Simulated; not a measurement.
How far to go with shifted k-point meshes: LaCuSeO (P4mm, 8 atoms in the cell)

```
LaCuSeO
1.0
    4.08172     0.00000     0.00000
    0.00000     4.08172     0.00000
    0.00000     0.00000     8.85101
La Cu Se O
2 2 2 2
Direct
  0.00000   0.50000   0.86563
  0.50000   0.00000   0.14002
  0.50000   0.50000   0.50000
  0.00000   0.00000   0.50000
  0.00000   0.50000   0.33079
  0.50000   0.00000   0.66921
  0.50000   0.50000   0.00000
  0.00000   0.00000   0.00000
```

Method: PBEsol, default PAW files made with PBE (plane waves).

Base settings: basis.ecutwfc = 420 eV; kpoints.mp_grid.grid = 6 6 3; hamiltonian.xc = pbesol; hamiltonian.pseudopotentials = {kind: paw} (the program's default PAW files); scf.occupations.method = fermi_dirac; scf.occupations.width = 0.05 eV.

In this ladder: kpoints.mp_grid.shift = 0.5 0.5 0.5.

Shifted meshes do not hold Γ, so a gap read on them misses any band edge there.

Only quantities that move along the ladder and can be compared are tabulated.

The count of work is k-points × plane waves × bands × iterations; it is no time. Core times come from one kind of shared machine, to one figure; runs under 30 s give none.

The starting cell comes from a database of computed structures (which also holds hypothetical and non-ambient phases and stackings), without a prior relaxation at this level. Its lattice was rescaled by up to half a per cent. One atom was moved a little off its site on purpose. In the base run, with a pressure of about -4 GPa the cell is away from its equilibrium volume at this level. The program's pressure includes its estimate of the finite-basis (Pulay) stress.

| kpoints.mp_grid.grid | free energy less the last step's (meV/atom) | pressure (GPa) | largest difference of a force vector from the last step's (eV/Å) | gap on the mesh (eV) | count of work / last | core time / last (rough) |
|---|---|---|---|---|---|---|
| 2 2 1 | -58.02 | -4.59 | 0.525 | 2.583 | 0.0056 | – |
| 3 3 1 | -9.64 | -4.29 | 0.121 | 2.469 | 0.017 | – |
| 3 3 2 | -16.96 | -4.37 | 0.125 | 2.449 | 0.019 | – |
| 4 4 2 | -4.29 | -4.32 | 0.048 | 2.295 | 0.017 | – |
| 5 5 2 | -1.20 | -4.30 | 0.016 | 2.121 | 0.033 | – |
| 5 5 3 | -1.20 | -4.30 | 0.016 | 2.095 | 0.067 | – |
| 6 6 3 | -0.38 | -4.29 | 0.006 | 1.970 | 0.067 | – |
| 7 7 4 | -0.13 | -4.29 | 0.002 | 1.871 | 0.11 | – |
| 8 8 4 | -0.05 | -4.29 | 0.001 | 1.809 | 0.11 | – |
| 9 9 4 | -0.02 | -4.29 | 0.000 | 1.751 | 0.17 | – |
| 10 10 5 | -0.01 | -4.29 | 0.000 | 1.672 | 0.25 | – |
| 11 11 5 | -0.01 | -4.29 | 0.000 | 1.632 | 0.35 | 0.5 |
| 12 12 6 | 0.00 | -4.29 | 0.000 | 1.583 | 0.35 | 0.4 |
| 13 13 6 | 0.00 | -4.29 | 0.000 | 1.558 | 0.47 | 0.4 |
| 14 14 7 | 0.00 | -4.29 | 0.000 | 1.526 | 0.62 | 0.8 |
| 16 16 8 | 0.00 | -4.29 | 0.000 | 1.488 | 0.80 | 0.7 |
| 18 18 8 | 0.00 | -4.29 | 0.000 | 1.466 | 1.0 | 1 |

Coarsest kpoints.mp_grid.grid that holds the forces within 0.02 eV/Å of the last step, with all finer ones: 5 5 2, at 0.033 of the last step's count of work; the step before is off by 0.048 eV/Å.

Coarsest kpoints.mp_grid.grid that holds the pressure within 0.1 GPa of the last step, with all finer ones: 3 3 1, at 0.017 of the last step's count of work; the step before is off by 0.30 GPa.

Keys are those of the program.
